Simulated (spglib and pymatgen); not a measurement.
## Na$_{4}$Ca$_{2}$SiAs$_{4}$: a form to analyse

```cif
data_As16Ca8Na16Si4
_chemical_formula_sum 'Na16 Ca8 Si4 As16'
_space_group_name_H-M_alt 'Cc'
_space_group_IT_number 9
_space_group_name_Hall 'C -2yc'
_cell_length_a 9.52028
_cell_length_b 16.32787
_cell_length_c 7.16577
_cell_angle_alpha 90.000
_cell_angle_beta 91.750
_cell_angle_gamma 90.000
loop_
_space_group_symop_operation_xyz
  'x, y, z'
  'x, -y, z+1/2'
  'x+1/2, y+1/2, z'
  'x+1/2, -y+1/2, z+1/2'
loop_
_atom_site_label
_atom_site_type_symbol
_atom_site_symmetry_multiplicity
_atom_site_Wyckoff_symbol
_atom_site_fract_x
_atom_site_fract_y
_atom_site_fract_z
_atom_site_occupancy
Na1 Na 4 a 0.21140 0.73600 0.11440 1
Na2 Na 4 a 0.28640 0.42710 0.31540 1
Na3 Na 4 a 0.21550 0.07630 0.79290 1
Na4 Na 4 a 0.49520 0.64640 0.30290 1
Ca1 Ca 4 a 0.28750 0.23850 0.11610 1
Ca2 Ca 4 a 0.00370 0.52380 0.11770 1
Si1 Si 4 a 0.49670 0.16670 0.50090 1
As1 As 4 a 0.29400 0.09420 0.37920 1
As2 As 4 a 0.20640 0.59610 0.40730 1
As3 As 4 a 0.00340 0.19490 0.89580 1
As4 As 4 a 0.49980 0.16320 0.83760 1
```

Task: List the strongest reflections for neutron radiation (λ = 1.5401 Å).

Result: Simulated powder pattern, neutron, λ = 1.5401 Å (kinematic, ideal powder, no thermal factors, coherent scattering alone; the 30 strongest lines at most, above 1 %, up to 2θ = 90°):

```tsv
2θ (°)	I/Imax (%)	hkl
10.75	35	(110)
24.83	22	(002)
25.08	13	(041)
25.23	14	(221)
30.94	14	(-3 1 1)
31.19	13	(-2 4 1)
31.39	13	(-1 5 1)
31.62	14	(151)
32.69	51	(-2 2 2)
33.24	51	(042)
33.58	50	(222)
34.70	25	(-3 3 1)
35.24	18	(061)
35.33	25	(331)
37.77	47	(400)
38.05	100	(260)
43.27	15	(-2 2 3)
43.88	18	(043)
44.33	20	(223)
50.94	14	(004)
57.80	12	(551)
64.78	13	(-2 6 4)+(571)
69.46	13	(045)
70.05	14	(225)
72.39	12	(-7 3 1)
72.88	15	(-5 9 1)
73.28	13	(731)
73.51	20	(591)+(315)
83.10	15	(-5 9 3)+(445)
89.91	14	(860)
```

Structure: Materials Project mp-1221206, relaxed with DFT. (spglib and pymatgen; tolerance 0.01 Å.)
